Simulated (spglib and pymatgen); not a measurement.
```cif
data_H6Ba2Na2Pd2
_chemical_formula_sum 'Na2 Ba2 H6 Pd2'
_space_group_name_H-M_alt 'P63/mmc'
_space_group_IT_number 194
_space_group_name_Hall '-P 6c 2c'
_cell_length_a 6.08966
_cell_length_b 6.08966
_cell_length_c 6.20974
_cell_angle_alpha 90.000
_cell_angle_beta 90.000
_cell_angle_gamma 120.000
loop_
_atom_site_label
_atom_site_type_symbol
_atom_site_symmetry_multiplicity
_atom_site_Wyckoff_symbol
_atom_site_fract_x
_atom_site_fract_y
_atom_site_fract_z
_atom_site_occupancy
Na1 Na 2 a 0.00000 0.00000 0.00000 1
Ba1 Ba 2 d 0.66667 0.33333 0.25000 1
H1 H 6 h 0.16805 0.33610 0.25000 1
Pd1 Pd 2 c 0.33333 0.66667 0.25000 1
```

What layers does a cut along (101) meet, and what is the surface unit cell?

Surface mesh 6.090 Å × 8.697 Å, angle 110.5°, area 49.61 Å². The stacking repeats (up to a lateral shift) every 4.020 Å. Layers (atoms within 0.1 Å grouped), per mesh:

```
layer  height (Å)  atoms  gap to next (Å)
-----  ----------  -----  ---------------
1            0.01   H Ba             0.34
2            0.35     Na             0.34
3            0.69   Ba H             1.34
4            2.02  Pd H2             0.33
5            2.36     Na             0.33
6            2.69  H2 Pd             1.34
```

Structure: Materials Project mp-862693, relaxed with DFT. (spglib and pymatgen; tolerance 0.01 Å.)
